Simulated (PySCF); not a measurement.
B(H)(OMe)(NH2) (CH6BNO), SMILES COBN. Atoms are numbered in the order given.

```xyz
10

B      0.6741    -0.7169     0.0000
H      1.7386    -1.2873     0.0000
O      0.7069     0.6500     0.0000
C     -0.4682     1.4218     0.0000
H     -1.0890     1.2297     0.8957
H     -0.1911     2.4867     0.0000
H     -1.0890     1.2297    -0.8957
N     -0.5183    -1.4653     0.0000
H     -0.5071    -2.4766     0.0000
H     -1.4510    -1.0711     0.0000
```
Charge 0, spin multiplicity 1.

Geometry optimised at B3LYP-D3(BJ)/def2-SVP. One conformer was computed; it need not be the lowest.

These are M06-2X/def2-TZVP in PySCF values and carry that method's errors.

Isolated molecule, no solvent.

- total energy: -196.61723 hartree
- point group: Cs
- highest occupied level: -9.25 eV
- lowest empty level: 1.43 eV
- orbital gap: 10.68 eV
- dipole moment: 2.53 D
- quadrupole, principal values (traceless, Buckingham form, about the centre of nuclear charge): -3.14, -1.78, 4.92 D·Å
- mean static polarisability: 38.5 bohr³ (5.71 Å³)
- polarisability, principal values: 31.6, 39.4, 44.6 bohr³
